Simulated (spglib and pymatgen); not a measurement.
# AgPd(IO₃)₃ structure problem

An unreduced description of a crystal follows.

```
AgPd(IO3)3
1.0
    2.77430   -11.68619     2.13549
   -3.64322    -7.33744     6.27348
    3.21773   -10.83920    -6.00525
Ag I O Pd
2 6 18 2
Direct
  0.03191   0.35039   0.27802
  0.37011   0.66399   0.26262
  0.83071   0.02289   0.87362
  0.81871   0.18349   0.25522
  0.57131   0.99149   0.66702
  0.50881   0.41589   0.74812
  0.89321   0.59849   0.79252
  0.58331   0.83089   0.28542
  0.25141   0.72399   0.53432
  0.50971   0.76549   0.97492
  0.52671   0.51789   0.60382
  0.78141   0.20409   0.13272
  0.22941   0.20069   0.47012
  0.62061   0.81029   0.40792
  0.87531   0.49649   0.93682
  0.17261   0.81369   0.07052
  0.48211   0.86819   0.71902
  0.95731   0.69919   0.00632
  0.92691   0.72149   0.54542
  0.47511   0.29289   0.99522
  0.79141   0.09339   0.54292
  0.15061   0.29039   0.00632
  0.61061   0.92099   0.99772
  0.89231   0.24889   0.56572
  0.44471   0.31519   0.53432
  0.91991   0.14619   0.82162
  0.20101   0.00719   0.77032
  0.70101   0.50719   0.77032
```

**Question.** What is the symmetry of this crystal? Give space group, standard cell and sites.

**Answer.** Triclinic, point group -1, Pearson symbol aP28; the primitive cell holds 28 atoms. Sites, in one of the equivalent choices of origin:

Space group P-1 (No. 2); a = 7.4734 Å, b = 8.1967 Å, c = 8.7874 Å, α = 62.87°, β = 76.42°, γ = 82.23°

```
atom  site  symmetry       x       y       z
----  ----  --------  ------  ------  ------
Ag      2i         1  0.3182  0.1741  0.1614
Pd      1b        -1  0.0000  0.0000  0.5000
Pd      1a        -1  0.0000  0.0000  0.0000
I       2i         1  0.2789  0.2060  0.6026
I       2i         1  0.7487  0.3546  0.2330
I       2i         1  0.3057  0.7165  0.2144
O       2i         1  0.1397  0.2227  0.4428
O       2i         1  0.0783  0.2219  0.7718
O       2i         1  0.3157  0.4483  0.5077
O       2i         1  0.9092  0.1421  0.2702
O       2i         1  0.2153  0.5598  0.0010
O       2i         1  0.5312  0.2328  0.3144
O       2i         1  0.2716  0.9330  0.0133
O       2i         1  0.6699  0.1636  0.6592
O       2i         1  0.5508  0.6766  0.1370
```

Structure: Materials Project mp-1193499, relaxed with DFT. Analysis: spglib and pymatgen, 0.01 Å.
